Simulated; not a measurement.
**NiO structure problem**

This cell was written in a non-standard basis with a shifted origin.

```xyz
2
Lattice="-3.6440 2.0689 3.5449 -3.6677 -2.5195 0.5330 -0.6620 -3.0847 -0.2965" Properties=species:S:1:pos:R:3 pbc="T T T"
Ni    -6.4309    -0.6804     3.5737
O     -4.0230    -2.6274     1.5198
```

Task: Determine the space group and list the independent atoms.

Result: Cubic, point group -43m, Pearson symbol cF8, zinc blende structure; the primitive cell holds 2 atoms. Sites, in one of the equivalent choices of origin:

Space group F-43m (No. 216); a = b = c = 4.4815 Å, α = β = γ = 90.00°

```json
[
 {"atom": "O", "site": "4d", "symmetry": "-43m", "x": "0.7500", "y": "0.7500", "z": "0.7500"},
 {"atom": "Ni", "site": "4a", "symmetry": "-43m", "x": "0.0000", "y": "0.0000", "z": "0.0000"}
]
```

Relaxed structure: PBE, magnetic, in a state not proven the lowest, no dispersion term. These elements were put into this structure type; it need not be a real phase. (spglib and pymatgen; tolerance 0.01 Å.)
